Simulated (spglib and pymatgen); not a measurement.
This cell was written in a non-standard basis with a shifted origin.

```yaml
crystal:
  lattice:
    - [4.94168, 6.34897, -1.12862]
    - [13.63721, 0.93373, 6.48187]
    - [12.30531, -9.47106, 0.60014]
  atoms:
    - { symbol: Cl, position: [0.76615, 0.54524, 0.32074] }
    - { symbol: Cl, position: [0.48301, 0.24796, 0.82074] }
    - { symbol: Cl, position: [0.32177, 0.44262, 0.32074] }
    - { symbol: Cl, position: [0.20336, 0.12108, 0.02550] }
    - { symbol: Cl, position: [0.79384, 0.53060, 0.61598] }
    - { symbol: Cl, position: [0.50946, 0.47572, 0.52550] }
    - { symbol: Cl, position: [0.10261, 0.94262, 0.32074] }
    - { symbol: Cl, position: [0.53715, 0.46108, 0.82074] }
    - { symbol: Cl, position: [0.45458, 0.03060, 0.61598] }
    - { symbol: Cl, position: [0.85031, 0.96108, 0.82074] }
    - { symbol: Cl, position: [0.84872, 0.97572, 0.52550] }
    - { symbol: Cl, position: [0.45299, 0.04524, 0.32074] }
    - { symbol: Cl, position: [0.86410, 0.62108, 0.02550] }
    - { symbol: Cl, position: [0.43920, 0.38524, 0.11598] }
    - { symbol: Cl, position: [0.09994, 0.88524, 0.11598] }
    - { symbol: Cl, position: [0.82029, 0.75836, 0.32074] }
    - { symbol: Cl, position: [0.98153, 0.56370, 0.82074] }
    - { symbol: Cl, position: [0.33069, 0.74796, 0.82074] }
    - { symbol: Cl, position: [0.20069, 0.06370, 0.82074] }
    - { symbol: Cl, position: [0.97261, 0.25836, 0.32074] }
    - { symbol: In, position: [0.54554, 0.16590, 0.07854] }
    - { symbol: In, position: [0.75776, 0.84042, 0.06294] }
    - { symbol: In, position: [0.38662, 0.82482, 0.57854] }
    - { symbol: In, position: [0.27336, 0.32482, 0.57854] }
    - { symbol: In, position: [0.87102, 0.34042, 0.06294] }
    - { symbol: In, position: [0.43228, 0.66590, 0.07854] }
    - { symbol: In, position: [0.02994, 0.68150, 0.56294] }
    - { symbol: In, position: [0.91668, 0.18150, 0.56294] }
    - { symbol: Pr, position: [0.98506, 0.74654, 0.82074] }
    - { symbol: Pr, position: [0.31824, 0.25978, 0.32074] }
    - { symbol: Pr, position: [0.47182, 0.75978, 0.32074] }
    - { symbol: Pr, position: [0.83148, 0.24654, 0.82074] }
```

Q: What is the symmetry of this crystal? Give space group, standard cell and sites.

A: Orthorhombic, point group mmm, Pearson symbol oP32; the primitive cell holds 32 atoms. Sites, in one of the equivalent choices of origin:

Space group Pnma (No. 62); a = 12.7615 Å, b = 8.8671 Å, c = 8.1242 Å, α = β = γ = 90.00°

| atom | site | symmetry | x | y | z |
|---|---|---|---|---|---|
| Pr | 4c | .m. | 0.0066 | 0.2500 | 0.4232 |
| In | 8d | 1 | 0.1705 | 0.0078 | 0.9434 |
| Cl | 4c | .m. | 0.0052 | 0.2500 | 0.0762 |
| Cl | 8d | 1 | 0.0727 | 0.5452 | 0.3304 |
| Cl | 4c | .m. | 0.2921 | 0.2500 | 0.1566 |
| Cl | 4c | .m. | 0.1895 | 0.2500 | 0.6096 |

Coordinates from mp-650026 of the Materials Project (computed, not measured). By spglib and pymatgen, symprec 0.01 Å.
